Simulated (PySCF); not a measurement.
C₄H₅ClSi, SMILES C(#CC=C)[SiH2]Cl.

Geometry: B3LYP-D3(BJ)/def2-SVP. This is a generated structure with no PubChem entry under its InChIKey; it may be hypothetical.

Vertical ionisation energy (IE) and electron affinity (EA) in eV. Rows of orbital energies are one-electron estimates. Where ΔSCF, EOM or ADC give a negative EA the extra electron is unbound and the value depends on the basis.

| level | IE | EA |
|---|---|---|
| −ε(HOMO), −ε(LUMO), B3LYP/def2-TZVP (PySCF) | 7.19 | 1.78 |
| −ε(HOMO), −ε(LUMO), PBE/def2-TZVP (PySCF) | 6.39 | 2.49 |
